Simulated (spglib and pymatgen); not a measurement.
Total pair distribution g(r) of the ideal crystal, all pairs weighted alike, broadened by a Gaussian of σ = 0.08 Å:

```
r (Å)  g(r)
-----  ----
2.3    0.00
2.4    0.16
2.5    2.21
2.6    7.15
2.7    6.38
2.8    1.85
2.9    0.16
3.0    0.00
3.1    0.00
3.2    0.00
3.3    0.00
3.4    0.08
3.5    0.53
3.6    0.80
3.7    0.63
3.8    1.35
3.9    0.96
4.0    0.15
4.1    0.00
4.2    0.00
4.3    0.14
4.4    1.21
4.5    2.87
4.6    4.15
4.7    3.00
4.8    0.53
4.9    0.02
5.0    0.02
5.1    0.32
5.2    1.35
5.3    1.40
5.4    0.90
5.5    0.49
5.6    0.67
5.7    1.29
5.8    0.60
5.9    0.60
6.0    2.00
```

Question: To which candidate does the pair distribution belong?
(A) PtSe2, P-3m1 (No. 164), a = b = 3.7173 Å, c = 5.8201 Å, α = β = 90.00°, γ = 120.00°
(B) NiPt, P4/mmm (No. 123), a = b = 2.7099 Å, c = 3.5783 Å, α = β = γ = 90.00°
(C) PtS2, P-3m1 (No. 164), a = b = 3.5487 Å, c = 5.5971 Å, α = β = 90.00°, γ = 120.00°
(D) Ni3Pt, Pm-3m (No. 221), a = b = c = 3.6246 Å, α = β = γ = 90.00°

Answer: B, NiPt, P4/mmm (No. 123), a = b = 2.7099 Å, c = 3.5783 Å, α = β = γ = 90.00°

Other candidates: Ni3Pt, DFT-relaxed, Materials Project mp-12798; PtSe2, DFT-relaxed, Materials Project mp-1115; PtS2, DFT-relaxed, Materials Project mp-762.

The structure is the DFT-relaxed one (GGA, GGA+U or r2SCAN) of Materials Project entry mp-945. (spglib and pymatgen; tolerance 0.01 Å.)
